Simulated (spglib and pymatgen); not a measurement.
## CeSnPd structure problem

This cell was written in a non-standard basis with a shifted origin.

```xyz
12
Lattice="-1.9157 0.3385 7.7307 -9.1814 1.2333 5.8911 -9.7754 -3.4691 5.9497" Properties=species:S:1:pos:R:3 pbc="T T T"
Ce   -15.7211    -1.4273    11.8224
Ce   -11.0239     0.3307     8.7993
Ce   -11.9140    -1.9055    12.0390
Ce    -7.2168    -0.1475     9.0159
Pd   -14.2264    -1.5819    14.5630
Pd    -9.3177    -2.2547    10.3342
Pd    -8.7115     0.0071     6.2753
Pd    -4.4388    -0.5534     4.6130
Sn    -9.2158     0.1379    11.6536
Sn    -4.2910    -0.5378     7.3602
Sn   -13.7221    -1.7127     9.1847
Sn    -9.4654    -2.2704     7.5871
```

Q: What is the symmetry of this crystal? Give space group, standard cell and sites.

A: Orthorhombic, point group mmm, Pearson symbol oP12; the primitive cell holds 12 atoms. Sites, in one of the equivalent choices of origin:

Space group Pnma (No. 62); a = 7.548 Å, b = 4.740 Å, c = 7.972 Å, α = β = γ = 90.00°

```
atom  site  symmetry       x       y       z
----  ----  --------  ------  ------  ------
Ce      4c       .m.  0.0131  0.2500  0.2955
Sn      4c       .m.  0.1873  0.2500  0.9128
Pd      4c       .m.  0.2054  0.7500  0.0830
```

Structure: Materials Project mp-21490, relaxed with DFT. Worked out with spglib and pymatgen to 0.01 Å.
